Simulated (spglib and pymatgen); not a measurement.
Space group Cmcm (No. 63); a = 4.035 Å, b = 13.595 Å, c = 10.456 Å, α = β = γ = 90.00°

```
atom  site  symmetry       x       y       z
----  ----  --------  ------  ------  ------
Lu      4a     2/m..  0.0000  0.0000  0.0000
Cu      4c       m2m  0.0000  0.5321  0.2500
Pb      4c       m2m  0.0000  0.2433  0.2500
Se      4c       m2m  0.0000  0.0784  0.7500
Se      8f       m..  0.0000  0.6388  0.0604
```

Task: Do the factor-group analysis of the Γ-point phonons.

Result: Point group mmm, 12 atoms in the primitive cell, 36 modes. Γ = 5Ag + 4B1g + B2g + 5B3g + 2Au + 7B1u + 7B2u + 5B3u. Acoustic: B1u + B2u + B3u. IR active: 6B1u + 6B2u + 4B3u. Raman active: 5Ag + 4B1g + B2g + 5B3g. Silent: 2Au. (Labels as in phonopy's character tables, standard setting.)

Coordinates from mp-1205378 of the Materials Project (computed, not measured). (spglib and pymatgen; tolerance 0.01 Å.)
